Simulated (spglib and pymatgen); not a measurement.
```cif
data_Ir4Si4Sm2
_chemical_formula_sum 'Sm2 Si4 Ir4'
_space_group_name_H-M_alt 'I4/mmm'
_space_group_IT_number 139
_space_group_name_Hall '-I 4 2'
_cell_length_a 4.09015
_cell_length_b 4.09015
_cell_length_c 10.04024
_cell_angle_alpha 90.000
_cell_angle_beta 90.000
_cell_angle_gamma 90.000
loop_
_atom_site_label
_atom_site_type_symbol
_atom_site_symmetry_multiplicity
_atom_site_Wyckoff_symbol
_atom_site_fract_x
_atom_site_fract_y
_atom_site_fract_z
_atom_site_occupancy
Sm1 Sm 2 a 0.00000 0.00000 0.00000 1
Si1 Si 4 e 0.00000 0.00000 0.37647 1
Ir1 Ir 4 d 0.00000 0.50000 0.25000 1
```

Describe the stacking of atomic layers parallel to (001) and the surface mesh of an ideal cut.

Surface mesh 4.090 Å × 4.090 Å, angle 90.0°, area 16.73 Å². The stacking repeats (up to a lateral shift) every 5.020 Å. Layers (atoms within 0.1 Å grouped), per mesh:

```tsv
layer	height (Å)	atoms	gap to next (Å)
1	0.00	Ir2	1.27
2	1.27	Si	1.24
3	2.51	Sm	1.24
4	3.75	Si	1.27
```

Structure: Materials Project mp-12097, relaxed with DFT. Analysis: spglib and pymatgen, 0.01 Å.
